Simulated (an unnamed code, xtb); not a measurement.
One start relaxed at several levels (xtb for GFN2-xTB, else the unnamed code in def2-TZVP; the unnamed code runs unrestricted): C2B3, start arrangement: trapezoid, atoms in the order B-C-B-C-B.

```xyz
5

B      0.6473    -1.3438     0.9866
C     -0.7927    -0.4694     0.8012
B      0.5582    -0.1013    -0.1540
C     -0.8818     0.7732    -0.3393
B      0.4690     1.1413    -1.2945
```
Charge 0, spin multiplicity 2.

Bonds are judged by distance (1.2 times the sum of covalent radii, 1.32 for bridging hydrogen, 1.5 where pieces are held stiffly; atoms across a flat four-ring of two O, N, S or halogen bridges, and doubly bridged s-block atoms, are not joined).

The multiplicity alone is fixed; the levels may sit in different spatial states.

| level | first stationary point | lowering from it (kcal/mol) | final structure | point group | B–B bonds (Å) | B–C bonds (Å) | C–C bonds (Å) | lowest mode (cm⁻¹) | rough cost (core-s, shared machine) |
|---|---|---|---|---|---|---|---|---|---|
| GFN2-xTB | minimum | 0.0 | network as at the start; planar, 7 bonds (2 B with 2 neighbours, 1 B with 4 neighbours, 2 C with 3 neighbours) | C2v | 1.618 | 1.386 to 1.710 | 1.399 | 184 | - |
| PBE0-D3(BJ) | minimum | 0.0 | network as at the start; planar, 7 bonds (2 B with 2 neighbours, 1 B with 4 neighbours, 2 C with 3 neighbours) | C2v | 1.666 to 1.667 | 1.439 to 1.600 | 1.350 | 282 | 200 |

The multiplicity was held at 2; other spin states were not compared, and one may lie lower.
GFN2-xTB: Another start of this set ends 5.43 kcal/mol lower at this level (three-dimensional, 6 bonds (2 B with 2 neighbours, 1 B with 3 neighbours, 1 C with 2 neighbours, 1 C with 3 neighbours); C1).
GFN2-xTB: This xTB method has no spin polarisation; the multiplicity only sets the occupations.
PBE0-D3(BJ): Another start of this set ends 5.90 kcal/mol lower at this level (planar, 7 bonds (1 B with 2 neighbours, 1 B with 3 neighbours, 1 B with 4 neighbours, 1 C with 2 neighbours, 1 C with 3 neighbours); Cs).
PBE0-D3(BJ): <S²> is 1.66 against 0.75 for a pure state, so the energy is that of a mixture of spin states.
